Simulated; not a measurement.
Space group P6₄22 (No. 181); a = b = 3.2765 Å, c = 7.0048 Å, α = β = 90.00°, γ = 120.00°

```
atom  site  symmetry       x       y       z
----  ----  --------  ------  ------  ------
B       3c       222  0.5000  0.0000  0.0000
P       3d       222  0.5000  0.0000  0.5000
```

In the conventional cell, repeated periodically, the B atom at (0.5000, 0.0000, 0.0000) of the first cell is removed; no atom relaxes.

Question: Which space group has the crystal after this change?

Answer: Orthorhombic, point group 222 (order 4, from 12), Pearson symbol oS10. (No energy is implied.) Sites in one of the equivalent settings:

Space group C222 (No. 21); a = 3.2765 Å, b = 5.6751 Å, c = 7.0048 Å, α = 90.00°, β = 90.00°, γ = 90.00°

```json
[
 {"atom": "B", "site": "4k", "symmetry": "..2", "x": "0.2500", "y": "0.2500", "z": "0.6667"},
 {"atom": "P", "site": "4k", "symmetry": "..2", "x": "0.2500", "y": "0.2500", "z": "0.1667"},
 {"atom": "P", "site": "2c", "symmetry": "222", "x": "0.0000", "y": "0.5000", "z": "0.5000"}
]
```

Cell and atoms are relaxed ones (r2SCAN, not spin-polarised, no dispersion term). These elements were put into this structure type; it need not be a real phase. (spglib and pymatgen; tolerance 0.01 Å.)
